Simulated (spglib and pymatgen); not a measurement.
Space group I4/mcm (No. 140); a = b = 7.1513 Å, c = 11.1273 Å, α = β = γ = 90.00°

```csv
atom,site,symmetry,x,y,z
Rb,4c,4/m..,0.0000,0.0000,0.0000
Br,4d,m.mm,0.0000,0.5000,0.0000
F,16l,..m,0.3598,0.1402,0.1181
```

In the conventional cell, repeated periodically, the Br atom at (0.0000, 0.5000, 0.0000) of the first cell is removed; no atom relaxes.

What space group results, and how do the sites split?

Orthorhombic, point group mmm (order 8, from 16), Pearson symbol oS46. Geometry alone; nothing is said of energy. Sites in one of the equivalent settings:

Space group Cmmm (No. 65); a = b = 10.1135 Å, c = 11.1273 Å, α = β = γ = 90.00°

```tsv
atom	site	symmetry	x	y	z
Rb	4e	..2/m	0.2500	0.2500	0.0000
Br	2a	mmm	0.0000	0.0000	0.0000
F	8n	m..	0.0000	0.3598	0.1181
F	8n	m..	0.0000	0.1402	0.3819
F	8o	.m.	0.1402	0.0000	0.1181
F	8o	.m.	0.3598	0.0000	0.3819
Rb	4f	..2/m	0.2500	0.2500	0.5000
Br	2c	mmm	0.0000	0.5000	0.5000
Br	2d	mmm	0.5000	0.5000	0.5000
```

Coordinates from mp-28577 of the Materials Project (computed, not measured). (spglib and pymatgen; tolerance 0.01 Å.)
